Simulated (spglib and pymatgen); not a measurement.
Total pair distribution g(r) of the ideal crystal, all pairs weighted alike, broadened by a Gaussian of σ = 0.08 Å:

```json
[
 {"r (Å)": "1.9", "g(r)": "0.00"},
 {"r (Å)": "2.0", "g(r)": "0.02"},
 {"r (Å)": "2.1", "g(r)": "0.51"},
 {"r (Å)": "2.2", "g(r)": "3.11"},
 {"r (Å)": "2.3", "g(r)": "4.19"},
 {"r (Å)": "2.4", "g(r)": "1.28"},
 {"r (Å)": "2.5", "g(r)": "0.09"},
 {"r (Å)": "2.6", "g(r)": "0.00"},
 {"r (Å)": "2.7", "g(r)": "0.00"},
 {"r (Å)": "2.8", "g(r)": "0.17"},
 {"r (Å)": "2.9", "g(r)": "1.47"},
 {"r (Å)": "3.0", "g(r)": "2.62"},
 {"r (Å)": "3.1", "g(r)": "1.05"},
 {"r (Å)": "3.2", "g(r)": "0.48"},
 {"r (Å)": "3.3", "g(r)": "1.21"},
 {"r (Å)": "3.4", "g(r)": "1.88"},
 {"r (Å)": "3.5", "g(r)": "0.80"},
 {"r (Å)": "3.6", "g(r)": "0.54"},
 {"r (Å)": "3.7", "g(r)": "2.56"},
 {"r (Å)": "3.8", "g(r)": "3.14"},
 {"r (Å)": "3.9", "g(r)": "1.23"},
 {"r (Å)": "4.0", "g(r)": "0.31"},
 {"r (Å)": "4.1", "g(r)": "0.03"},
 {"r (Å)": "4.2", "g(r)": "0.00"},
 {"r (Å)": "4.3", "g(r)": "0.01"},
 {"r (Å)": "4.4", "g(r)": "0.11"},
 {"r (Å)": "4.5", "g(r)": "0.37"},
 {"r (Å)": "4.6", "g(r)": "0.28"},
 {"r (Å)": "4.7", "g(r)": "0.36"},
 {"r (Å)": "4.8", "g(r)": "1.27"},
 {"r (Å)": "4.9", "g(r)": "2.21"},
 {"r (Å)": "5.0", "g(r)": "1.46"},
 {"r (Å)": "5.1", "g(r)": "1.46"},
 {"r (Å)": "5.2", "g(r)": "1.98"},
 {"r (Å)": "5.3", "g(r)": "0.80"},
 {"r (Å)": "5.4", "g(r)": "0.76"},
 {"r (Å)": "5.5", "g(r)": "1.15"},
 {"r (Å)": "5.6", "g(r)": "1.01"},
 {"r (Å)": "5.7", "g(r)": "1.26"},
 {"r (Å)": "5.8", "g(r)": "1.13"},
 {"r (Å)": "5.9", "g(r)": "1.19"},
 {"r (Å)": "6.0", "g(r)": "1.49"}
]
```

Q: Pick the candidate that matches the pair distribution.
A) PrPS, Pnma (No. 62), a = 5.6336 Å, b = 5.5601 Å, c = 17.2946 Å, α = β = γ = 90.00°
B) Pr2Co12P7, P-6 (No. 174), a = b = 8.9979 Å, c = 3.6983 Å, α = β = 90.00°, γ = 120.00°
C) PrCo8P5, Pmmn, origin choice 1 (No. 59), a = 3.5447 Å, b = 10.4226 Å, c = 9.2416 Å, α = β = γ = 90.00°
D) Pr(CoP3)4, Im-3 (No. 204), a = b = c = 7.8250 Å, α = β = γ = 90.00°

A: D, Pr(CoP3)4, Im-3 (No. 204), a = b = c = 7.8250 Å, α = β = γ = 90.00°

Other candidates: PrCo8P5, DFT-relaxed, Materials Project mp-1193900; PrPS, DFT-relaxed, Materials Project mp-1190998; Pr2Co12P7, DFT-relaxed, Materials Project mp-978102.

The structure is the DFT-relaxed one (GGA, GGA+U or r2SCAN) of Materials Project entry mp-1105673. Analysis: spglib and pymatgen, 0.01 Å.
